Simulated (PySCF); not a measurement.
In(F)(NH2)2 (FH4InN2), SMILES [NH2][In]([NH2])[F].

Geometry: PBE0-D3(BJ)/def2-SVP. The def2 effective core potentials stand for the cores of In; spin–orbit coupling is left out. The values are those of a single conformer.

Method: TDA-LC-ωPBE/def2-SVPD (PySCF 2.14.0).

Vertical excitations. Isolated molecule, no solvent. State labels are in the subgroup Cs.

```json
[
 {"state": "S1", "symmetry": "A\"", "energy (eV)": "5.56", "λ (nm)": "223", "f": "0.065", "main pairs": "HOMO→LUMO 80 %"},
 {"state": "S2", "symmetry": "A'", "energy (eV)": "6.11", "λ (nm)": "203", "f": "0.130", "main pairs": "HOMO−1→LUMO 77 %"},
 {"state": "S3", "symmetry": "A\"", "energy (eV)": "7.03", "λ (nm)": "176", "f": "0.027", "main pairs": "HOMO→LUMO+1 75 %"},
 {"state": "S4", "symmetry": "A\"", "energy (eV)": "7.52", "λ (nm)": "165", "f": "0.107", "main pairs": "HOMO−2→LUMO 38 %, HOMO→LUMO+2 31 %, HOMO→LUMO+1 9 %"},
 {"state": "S5", "symmetry": "A\"", "energy (eV)": "7.64", "λ (nm)": "162", "f": "0.036", "main pairs": "HOMO→LUMO+2 51 %, HOMO−2→LUMO 29 %"},
 {"state": "S6", "symmetry": "A'", "energy (eV)": "7.65", "λ (nm)": "162", "f": "0.002", "main pairs": "HOMO−1→LUMO+1 67 %, HOMO−3→LUMO 14 %"},
 {"state": "S7", "symmetry": "A'", "energy (eV)": "7.84", "λ (nm)": "158", "f": "0.087", "main pairs": "HOMO−3→LUMO 33 %, HOMO−1→LUMO+2 26 %, HOMO−3→LUMO+2 9 %, HOMO−1→LUMO+1 7 %"},
 {"state": "S8", "symmetry": "A'", "energy (eV)": "8.05", "λ (nm)": "154", "f": "0.025", "main pairs": "HOMO→LUMO+3 31 %, HOMO−3→LUMO 22 %, HOMO−1→LUMO+2 17 %, HOMO−1→LUMO+4 7 %"},
 {"state": "S9", "symmetry": "A\"", "energy (eV)": "8.20", "λ (nm)": "151", "f": "0.029", "main pairs": "HOMO→LUMO+4 38 %, HOMO−1→LUMO+3 29 %, HOMO→LUMO+7 9 %"},
 {"state": "S10", "symmetry": "A'", "energy (eV)": "8.37", "λ (nm)": "148", "f": "0.069", "main pairs": "HOMO−1→LUMO+2 29 %, HOMO→LUMO+3 21 %, HOMO−1→LUMO+4 16 %, HOMO−1→LUMO+1 6 %"},
 {"state": "T1", "symmetry": "A\"", "energy (eV)": "4.66", "λ (nm)": "266", "f": "0", "main pairs": "HOMO→LUMO 79 %"},
 {"state": "T2", "symmetry": "A'", "energy (eV)": "5.14", "λ (nm)": "241", "f": "0", "main pairs": "HOMO−1→LUMO 75 %"},
 {"state": "T3", "symmetry": "A\"", "energy (eV)": "6.28", "λ (nm)": "197", "f": "0", "main pairs": "HOMO→LUMO+1 84 %"},
 {"state": "T4", "symmetry": "A'", "energy (eV)": "6.72", "λ (nm)": "184", "f": "0", "main pairs": "HOMO−1→LUMO+1 79 %"}
]
```
Triplets are in the Tamm–Dancoff approximation.
